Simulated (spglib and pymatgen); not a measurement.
Rb2LiDyCl6: a form to analyse

A powder of Rb2LiDyCl6 is cubic.

Simulated powder pattern, Ag Kα, λ = 0.560885 Å (kinematic, ideal powder, no thermal factors, no anomalous dispersion; the 18 strongest lines at most, above 1 %, up to 2θ = 30°):

```tsv
2θ (°)	I/Imax (%)
5.32	66
8.69	100
10.19	48
10.65	30
12.30	94
13.41	25
15.08	53
16.00	20
17.43	70
18.23	21
19.51	26
21.39	25
22.05	12
23.12	32
23.74	15
24.75	12
26.27	16
27.72	34
```

Q: Index the lines and give the lattice centring and cell parameters.

A: With 1/d² = (h² + k² + l²)/a², the values of sin²θ stand in the ratios 3 : 8 : 11 : 12 : 16 : 19 : 24 : 27 : 32 : 35 : 40 : 48 : 51 : 56 : 59 : 64 : 72 : 80. Centring F, a = 10.471 Å, b = 10.471 Å, c = 10.471 Å, α = 90.00°, β = 90.00°, γ = 90.00°. Lines: 5.32° (111), 8.69° (220), 10.19° (311), 10.65° (222), 12.30° (400), 13.41° (331), 15.08° (422), 16.00° (511)+(333), 17.43° (440), 18.23° (531), 19.51° (620), 21.39° (444), 22.05° (711)+(551), 23.12° (642), 23.74° (731)+(553), 24.75° (800), 26.27° (822)+(660), 27.72° (840). The structure behind the pattern has space group Fm-3m (No. 225); the lines alone need not fix it.

The structure is the DFT-relaxed one (GGA, GGA+U or r2SCAN) of Materials Project entry mp-1113980. Analysis: spglib and pymatgen, 0.01 Å.
